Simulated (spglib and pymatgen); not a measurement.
Space group Ibam (No. 72); a = 10.112 Å, b = 12.057 Å, c = 6.077 Å, α = β = γ = 90.00°

| atom | site | symmetry | x | y | z |
|---|---|---|---|---|---|
| Pr | 8j | ..m | 0.2688 | 0.1324 | 0.0000 |
| Ge | 4b | 222 | 0.0000 | 0.5000 | 0.2500 |
| Ge | 8g | .2. | 0.0000 | 0.2244 | 0.2500 |
| Ge | 8j | ..m | 0.3424 | 0.3995 | 0.0000 |
| Rh | 8j | ..m | 0.1073 | 0.3600 | 0.0000 |
| Rh | 4a | 222 | 0.0000 | 0.0000 | 0.2500 |

Do the factor-group analysis of the Γ-point phonons.

Point group mmm, 20 atoms in the primitive cell, 60 modes. Γ = 7Ag + 10B1g + 6B2g + 7B3g + 4Au + 7B1u + 9B2u + 10B3u. Acoustic: B1u + B2u + B3u. IR active: 6B1u + 8B2u + 9B3u. Raman active: 7Ag + 10B1g + 6B2g + 7B3g. Silent: 4Au. (Labels as in phonopy's character tables, standard setting.)

Which tensor components does the point group allow?


| Property | Result |
|---|---|
| Point group | mmm |
| Centre of inversion | yes |
| Chiral (Sohncke) group | no |
| Spontaneous polarisation | forbidden |
| Dielectric tensor | 3 independent; non-zero ε11, ε22, ε33 |
| Piezoelectric tensor | all zero |
| Elastic tensor | 9 independent; non-zero C11, C12, C13, C22, C23, C33, C44, C55, C66 |

(Cartesian frame: a along x, b in the xy plane; Voigt indices.)

Coordinates from mp-975634 of the Materials Project (computed, not measured). (spglib and pymatgen; tolerance 0.01 Å.)
